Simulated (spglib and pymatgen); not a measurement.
## RbFe(MoO$_{4}$)$_{2}$ structure problem

A powder of RbFe(MoO4)2 is trigonal.

Simulated powder pattern, Co Kα, λ = 1.79026 Å (kinematic, ideal powder, no thermal factors, no anomalous dispersion; the 18 strongest lines at most, above 1 %, up to 2θ = 90°):

| 2θ (°) | I/Imax (%) |
|---|---|
| 24.63 | 100 |
| 33.67 | 58 |
| 36.49 | 52 |
| 39.69 | 7.2 |
| 44.52 | 8.7 |
| 45.24 | 6.2 |
| 50.49 | 21 |
| 58.34 | 6.4 |
| 58.87 | 18 |
| 59.46 | 5.3 |
| 63.88 | 19 |
| 65.67 | 11 |
| 66.79 | 15 |
| 77.53 | 8.9 |
| 82.37 | 4.9 |
| 82.82 | 6.9 |
| 87.24 | 8.5 |
| 89.88 | 6.3 |

### Question
Index the lines and give the lattice centring and cell parameters.

### Answer
Centring P, a = b = 5.7186 Å, c = 7.9097 Å, α = β = 90.00°, γ = 120.00°. Lines: 24.63° (0 1 -1 1)+(1 0 -1 1), 33.67° (1 0 -1 2)+(0 1 -1 2), 36.49° (1 1 -2 0), 39.69° (0003), 44.52° (2 0 -2 1)+(0 2 -2 1), 45.24° (0 1 -1 3)+(1 0 -1 3), 50.49° (2 0 -2 2)+(0 2 -2 2), 58.34° (0 1 -1 4)+(1 0 -1 4), 58.87° (3 -2 -1 1)+(1 2 -3 1), 59.46° (2 0 -2 3)+(0 2 -2 3), 63.88° (2 1 -3 2)+(3 -1 -2 2), 65.67° (3 0 -3 0), 66.79° (2 -1 -1 4)+(1 1 -2 4), 77.53° (2 2 -4 0), 82.37° (3 -2 -1 4)+(1 2 -3 4), 82.82° (3 1 -4 1)+(4 -1 -3 1), 87.24° (4 -3 -1 2)+(1 3 -4 2), 89.88° (0 3 -3 4)+(3 0 -3 4). The structure behind the pattern has space group P-3 (No. 147); the lines alone need not fix it.

The structure is the DFT-relaxed one (GGA, GGA+U or r2SCAN) of Materials Project entry mp-563010. Worked out with spglib and pymatgen to 0.01 Å.
